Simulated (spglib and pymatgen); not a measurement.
**YInRh in P-62m**

Space group P-62m (No. 189); a = 7.472 Å, b = 7.472 Å, c = 3.944 Å, α = 90.00°, β = 90.00°, γ = 120.00°

```tsv
atom	site	symmetry	x	y	z
Y	3g	m2m	0.4070	0.4070	0.5000
In	3f	m2m	0.0000	0.2552	0.0000
Rh	2c	-6..	0.3333	0.6667	0.0000
Rh	1b	-62m	0.0000	0.0000	0.5000
```

### Question
Expand the sites to the full conventional cell.

### Answer
9 atoms, in fractional coordinates:

| atom | x | y | z |
|---|---|---|---|
| Y | 0.0000 | 0.5930 | 0.5000 |
| Y | 0.4070 | 0.4070 | 0.5000 |
| Y | 0.5930 | 0.0000 | 0.5000 |
| In | 0.0000 | 0.2552 | 0.0000 |
| In | 0.2552 | 0.0000 | 0.0000 |
| In | 0.7448 | 0.7448 | 0.0000 |
| Rh | 0.3333 | 0.6667 | 0.0000 |
| Rh | 0.6667 | 0.3333 | 0.0000 |
| Rh | 0.0000 | 0.0000 | 0.5000 |

Coordinates from mp-31347 of the Materials Project (computed, not measured). By spglib and pymatgen, symprec 0.01 Å.
